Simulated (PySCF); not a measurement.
Gas-phase reaction: 3 AlCl₂NH₂ + AlCl₃ + 2 H₂ → 3 AlCl₃.NH₃ + AlH

Computed with PySCF and rigid-rotor harmonic-oscillator thermochemistry at 1 bar. † marks an energy on the PBE0/def2-TZVP geometry and frequencies; other levels use their own. MP2 and CCSD(T) freeze the core. 6-31G* has spherical d functions here. All species are closed-shell singlets. B3LYP is the form with VWN-RPA correlation. Adducts (AlCl₃.NH₃) have no counterpoise correction, and HF, PBE, BLYP, B3LYP and PBE0 lack dispersion. AlCl₂NH₂: computed as isolated molecules; such fragments, hydroxides, amides, oligomers or adducts are transient or little studied in the gas. MP2 isn't extrapolated to the basis-set limit; its ΔH°(298 K) is -95.9 kJ in def2-SVP and -41.3 kJ in def2-TZVPP. CCSD(T) isn't extrapolated to the basis-set limit. The harmonic model lacks anharmonicity and excited electronic states, which grow with temperature; levels with a mode under 35 cm⁻¹ are left out. Soft modes under 120 cm⁻¹ make the harmonic entropy rough for AlCl₃.NH₃.

```json
[
 {"level": "B3LYP/6-31G*", "ΔE electronic, kJ": "-151", "ΔH°(298 K), kJ": "-94", "ΔS°(298 K), J/K": "-228", "ΔG°(1800 K), kJ": "337"},
 {"level": "BLYP/def2-TZVP†", "ΔE electronic, kJ": "-43", "ΔH°(298 K), kJ": "12", "ΔS°(298 K), J/K": "-239", "ΔG°(1800 K), kJ": "460"},
 {"level": "CCSD(T)/def2-SVP†", "ΔE electronic, kJ": "-173", "ΔH°(298 K), kJ": "-118", "ΔS°(298 K), J/K": "-239", "ΔG°(1800 K), kJ": "330"},
 {"level": "M06-2X/def2-TZVP†", "ΔE electronic, kJ": "-109", "ΔH°(298 K), kJ": "-53", "ΔS°(298 K), J/K": "-239", "ΔG°(1800 K), kJ": "395"},
 {"level": "MP2/def2-SVP†", "ΔE electronic, kJ": "-151", "ΔH°(298 K), kJ": "-96", "ΔS°(298 K), J/K": "-239", "ΔG°(1800 K), kJ": "352"},
 {"level": "MP2/def2-TZVPP†", "ΔE electronic, kJ": "-97", "ΔH°(298 K), kJ": "-41", "ΔS°(298 K), J/K": "-239", "ΔG°(1800 K), kJ": "407"},
 {"level": "PBE/def2-TZVP†", "ΔE electronic, kJ": "-93", "ΔH°(298 K), kJ": "-37", "ΔS°(298 K), J/K": "-239", "ΔG°(1800 K), kJ": "411"},
 {"level": "PBE0/def2-QZVP†", "ΔE electronic, kJ": "-112", "ΔH°(298 K), kJ": "-57", "ΔS°(298 K), J/K": "-239", "ΔG°(1800 K), kJ": "391"},
 {"level": "LDA/def2-TZVP†", "ΔE electronic, kJ": "-156", "ΔH°(298 K), kJ": "-101", "ΔS°(298 K), J/K": "-239", "ΔG°(1800 K), kJ": "347"}
]
```
ΔH° is lowest at CCSD(T)/def2-SVP† and highest at BLYP/def2-TZVP†. No reference value is set beside these.
